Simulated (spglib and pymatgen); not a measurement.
Space group Fm-3m (No. 225); a = b = c = 5.7399 Å, α = β = γ = 90.00°

```json
[
 {"atom": "Gd", "site": "4a", "symmetry": "m-3m", "x": "0.0000", "y": "0.0000", "z": "0.0000"},
 {"atom": "P", "site": "4b", "symmetry": "m-3m", "x": "0.5000", "y": "0.5000", "z": "0.5000"}
]
```

**Question.** Expand the sites to the full conventional cell.

**Answer.** 8 atoms, in fractional coordinates:

```json
[
 {"atom": "Gd", "x": "0.0000", "y": "0.0000", "z": "0.0000"},
 {"atom": "Gd", "x": "0.0000", "y": "0.5000", "z": "0.5000"},
 {"atom": "Gd", "x": "0.5000", "y": "0.0000", "z": "0.5000"},
 {"atom": "Gd", "x": "0.5000", "y": "0.5000", "z": "0.0000"},
 {"atom": "P", "x": "0.0000", "y": "0.0000", "z": "0.5000"},
 {"atom": "P", "x": "0.0000", "y": "0.5000", "z": "0.0000"},
 {"atom": "P", "x": "0.5000", "y": "0.0000", "z": "0.0000"},
 {"atom": "P", "x": "0.5000", "y": "0.5000", "z": "0.5000"}
]
```

Coordinates from mp-510401 of the Materials Project (computed, not measured). Worked out with spglib and pymatgen to 0.01 Å.
